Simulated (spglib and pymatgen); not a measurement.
Space group P-62m (No. 189); a = b = 11.8927 Å, c = 3.6720 Å, α = β = 90.00°, γ = 120.00°

```csv
atom,site,symmetry,x,y,z
Y,2d,-6..,0.3333,0.6667,0.5000
Y,3f,m2m,0.0000,0.1882,0.0000
Co,6k,m..,0.2004,0.3778,0.5000
Co,3g,m2m,0.4456,0.4456,0.5000
Co,6j,m..,0.1246,0.4840,0.0000
Co,3f,m2m,0.2847,0.2847,0.0000
Co,1b,-62m,0.0000,0.0000,0.5000
P,3g,m2m,0.6306,0.6306,0.5000
P,6j,m..,0.3123,0.4789,0.0000
P,3g,m2m,0.1800,0.1800,0.5000
```

Task: How many optical modes are there at Γ, of which symmetry, and which show in IR and Raman spectra?

Result: Point group -6m2, 36 atoms in the primitive cell, 108 modes. Γ = 11A1' + 11A2' + 25E' + 4A1'' + 10A2'' + 11E''. Acoustic: E' + A2''. IR active: 24E' + 9A2''. Raman active: 11A1' + 24E' + 11E''. Silent: 11A2' + 4A1''. (Labels as in phonopy's character tables, standard setting.)

Coordinates from mp-1216287 of the Materials Project (computed, not measured). (spglib and pymatgen; tolerance 0.01 Å.)
